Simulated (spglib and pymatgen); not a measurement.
**TbSbO4: a form to analyse**

```cif
data_O16Sb4Tb4
_chemical_formula_sum 'Tb4 Sb4 O16'
_space_group_name_H-M_alt 'P-1'
_space_group_IT_number 2
_space_group_name_Hall '-P 1'
_cell_length_a 5.36618
_cell_length_b 7.49752
_cell_length_c 7.59543
_cell_angle_alpha 80.913
_cell_angle_beta 88.183
_cell_angle_gamma 89.690
loop_
_atom_site_label
_atom_site_type_symbol
_atom_site_symmetry_multiplicity
_atom_site_Wyckoff_symbol
_atom_site_fract_x
_atom_site_fract_y
_atom_site_fract_z
_atom_site_occupancy
Tb1 Tb 2 i 0.73460 0.61050 0.13420 1
Tb2 Tb 2 i 0.78590 0.10600 0.15710 1
Sb1 Sb 2 i 0.23790 0.80410 0.33640 1
Sb2 Sb 2 i 0.27570 0.30680 0.33650 1
O1 O 2 i 0.08760 0.30730 0.56400 1
O2 O 2 i 0.38510 0.55920 0.32870 1
O3 O 2 i 0.13260 0.06010 0.33190 1
O4 O 2 i 0.59740 0.19640 0.43350 1
O5 O 2 i 0.03850 0.82640 0.11570 1
O6 O 2 i 0.49160 0.32450 0.11370 1
O7 O 2 i 0.47310 0.12350 0.81600 1
O8 O 2 i 0.01080 0.38010 0.16940 1
```

Question: List the strongest reflections for Mo Kα radiation (λ = 0.71073 Å).

Answer: Simulated powder pattern, Mo Kα, λ = 0.71073 Å (kinematic, ideal powder, no thermal factors, no anomalous dispersion; the 30 strongest lines at most, above 1 %, up to 2θ = 45°):

| 2θ (°) | d (Å) | I/Imax (%) | hkl |
|---|---|---|---|
| 10.88 | 3.748 | 17 | (002) |
| 13.04 | 3.129 | 13 | (0 -2 1) |
| 13.09 | 3.118 | 66 | (102) |
| 13.40 | 3.047 | 100 | (120)+(1 -2 0) |
| 13.48 | 3.028 | 63 | (-1 0 2) |
| 13.69 | 2.981 | 17 | (121) |
| 13.89 | 2.939 | 22 | (-1 2 1) |
| 14.23 | 2.870 | 20 | (022) |
| 15.23 | 2.682 | 36 | (200) |
| 16.70 | 2.448 | 20 | (0 -2 2) |
| 18.24 | 2.242 | 11 | (023)+(0 -3 1) |
| 19.97 | 2.049 | 8.0 | (2 -2 1) |
| 20.64 | 1.984 | 12 | (222) |
| 21.15 | 1.936 | 11 | (-2 2 2) |
| 21.86 | 1.874 | 14 | (004) |
| 21.95 | 1.867 | 21 | (041) |
| 22.44 | 1.826 | 15 | (2 -2 2) |
| 22.90 | 1.790 | 25 | (2 2 -2)+(024) |
| 22.94 | 1.787 | 8.8 | (104) |
| 24.18 | 1.696 | 8.7 | (-2 2 3) |
| 24.82 | 1.654 | 11 | (1 -4 1) |
| 24.92 | 1.647 | 10 | (1 4 -1) |
| 25.13 | 1.634 | 9.0 | (302) |
| 25.50 | 1.610 | 8.3 | (320) |
| 25.76 | 1.594 | 10 | (-3 0 2) |
| 26.43 | 1.555 | 7.7 | (143) |
| 26.74 | 1.537 | 8.9 | (-1 4 3) |
| 26.93 | 1.526 | 8.2 | (-2 4 1) |
| 27.40 | 1.501 | 8.0 | (1 2 -4) |
| 33.30 | 1.240 | 7.7 | (145)+(3 4 -1) |

The structure is the DFT-relaxed one (GGA, GGA+U or r2SCAN) of Materials Project entry mp-1208460. (spglib and pymatgen; tolerance 0.01 Å.)
